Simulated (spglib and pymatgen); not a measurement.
Total pair distribution g(r) of the ideal crystal, all pairs weighted alike, broadened by a Gaussian of σ = 0.08 Å:

```
r (Å) | g(r)
      1.4 |  0.00
      1.5 |  0.03
      1.6 | ### 0.37
      1.7 | ######## 1.12
      1.8 | ####### 0.88
      1.9 | ##### 0.63
      2.0 | ############### 2.07
      2.1 | ############################## 4.00
      2.2 | ##################### 2.81
      2.3 | ##### 0.67
      2.4 |  0.04
      2.5 |  0.00
      2.6 | # 0.07
      2.7 | ### 0.46
      2.8 | ###### 0.78
      2.9 | #### 0.52
      3.0 | ####### 0.93
      3.1 | ############# 1.79
      3.2 | ############### 1.99
      3.3 | ############# 1.72
      3.4 | ######## 1.05
      3.5 | #### 0.55
      3.6 | #### 0.52
      3.7 | ##### 0.67
      3.8 | ######## 1.02
      3.9 | ######## 1.09
      4.0 | ######## 1.09
      4.1 | ##### 0.69
      4.2 | #### 0.53
      4.3 | ###### 0.85
      4.4 | ######### 1.15
      4.5 | ######## 1.03
      4.6 | ######## 1.03
      4.7 | ####### 0.92
      4.8 | #### 0.57
      4.9 | #### 0.58
      5.0 | ######## 1.11
      5.1 | ########## 1.32
      5.2 | ######## 1.10
      5.3 | ####### 0.93
      5.4 | ##### 0.68
      5.5 | #### 0.48
      5.6 | ##### 0.68
      5.7 | ######### 1.22
      5.8 | ######### 1.25
      5.9 | ########## 1.38
      6.0 | ############# 1.70
```

Problem. To which candidate does the pair distribution belong?
(A) NaB4Ir3, Aem2 (No. 39), a = 8.2924 Å, b = 9.9424 Å, c = 11.4174 Å, α = β = γ = 90.00°
(B) Zr4(B5Ir4)3, P-1 (No. 2), a = 3.5384 Å, b = 7.5485 Å, c = 13.0878 Å, α = 90.06°, β = 90.03°, γ = 90.01°
(C) Sc2B6Ir, Pbam (No. 55), a = 8.9154 Å, b = 11.2104 Å, c = 3.4694 Å, α = β = γ = 90.00°
(D) Na3B5Pt9, Cmcm (No. 63), a = 5.5643 Å, b = 11.4459 Å, c = 15.1735 Å, α = β = γ = 90.00°

Solution. A, NaB4Ir3, Aem2 (No. 39), a = 8.2924 Å, b = 9.9424 Å, c = 11.4174 Å, α = β = γ = 90.00°

Other candidates: Zr4(B5Ir4)3, DFT-relaxed, Materials Project mp-1215396; Na3B5Pt9, DFT-relaxed, Materials Project mp-505055; Sc2B6Ir, DFT-relaxed, Materials Project mp-1209019.

The structure is the DFT-relaxed one (GGA, GGA+U or r2SCAN) of Materials Project entry mp-1220841. Worked out with spglib and pymatgen to 0.01 Å.
